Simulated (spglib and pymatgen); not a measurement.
Space group Fd-3m, origin choice 1 (No. 227); a = b = c = 10.132 Å, α = β = γ = 90.00°

| atom | site | symmetry | x | y | z |
|---|---|---|---|---|---|
| Tm | 16d | .-3m | 0.6250 | 0.6250 | 0.6250 |
| Ru | 16c | .-3m | 0.1250 | 0.1250 | 0.1250 |
| O | 48f | 2.mm | 0.0000 | 0.0000 | 0.2126 |
| O | 8b | -43m | 0.5000 | 0.5000 | 0.5000 |

Task: How many optical modes are there at Γ, of which symmetry, and which show in IR and Raman spectra?

Result: Point group m-3m, 22 atoms in the primitive cell, 66 modes. Γ = A1g + Eg + 2T1g + 4T2g + 3A2u + 3Eu + 8T1u + 4T2u. Acoustic: T1u. IR active: 7T1u. Raman active: A1g + Eg + 4T2g. Silent: 2T1g + 3A2u + 3Eu + 4T2u. (Labels as in phonopy's character tables, standard setting.)

The structure is the DFT-relaxed one (GGA, GGA+U or r2SCAN) of Materials Project entry mp-555716. By spglib and pymatgen, symprec 0.01 Å.
